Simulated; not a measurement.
Convergence series on a (001) slab of Zr3Ta (parent structure as set up here; 8 atoms in the cell)

```xyz
8
Lattice="4.3701 0.0000 0.0000 0.0000 4.3701 0.0000 0.0000 0.0000 21.3006" Properties=species:S:1:pos:R:3 pbc="T T T"
Zr     2.1850     2.1850    14.3006
Zr     0.0000     2.1850     7.0000
Zr     2.1850     0.0000     7.0000
Zr     0.0000     0.0000     9.4335
Zr     2.1850     0.0000    11.8670
Zr     0.0000     2.1850    11.8670
Ta     0.0000     0.0000    14.3006
Ta     2.1850     2.1850     9.4335
```

Level of theory: PBE (plane waves, PAW).

The starting cell was generated: these elements placed on a structure prototype, without a prior relaxation; it need not be a known phase or ordering of this composition. The slab is cut from that crystal, and its faces are unrelaxed. Spin polarisation is off. The two faces of this cut differ, and no dipole correction was used. In the base run, forces exceed 1 eV/Å.

Held fixed: kpoints.mp_grid.grid = 5 5 1; hamiltonian.xc = pbe; hamiltonian.pseudopotentials = {kind: paw} (the program's default PAW files); scf.occupations.method = fermi_dirac; scf.occupations.width = 0.1 eV.

ΔF is the free energy per atom less that of the last row (28.0).

The series runs over vacuum between outermost atoms (Å) = 3.0; 4.0; 5.0; 6.0; 8.0; 10.0; 12.0; 14.0; 15.0; 18.0; 22.0; 28.0.

Task: From which setting on does the energy stay within 10 meV/atom of the last one?

Result: From vacuum between outermost atoms (Å) = 8.0 on; the one before it is off by 24 meV/atom.

Task: From which setting on does the largest force stay within 0.02 eV/Å of the last one?

Result: From vacuum between outermost atoms (Å) = 8.0 on; the one before it is off by 0.10 eV/Å. The value it settles on is 1.874 eV/Å at this level of theory and with the other settings as held.

```csv
vacuum between outermost atoms (Å),ΔF (meV/atom),largest force (eV/Å),plane waves,iterations
3.0,-423.3,0.659,3859,7
4.0,-220.2,1.046,4221,8
5.0,-82.1,1.528,4593,7
6.0,-23.9,1.773,5029,8
8.0,-1.50,1.871,5811,8
10.0,-0.15,1.874,6505,8
12.0,-0.03,1.874,7273,8
14.0,-0.01,1.874,7983,9
15.0,-0.01,1.874,8355,9
18.0,0.00,1.874,9501,9
22.0,0.01,1.874,11009,9
28.0,0.00,1.874,13245,9
```

Keys are those of the program.
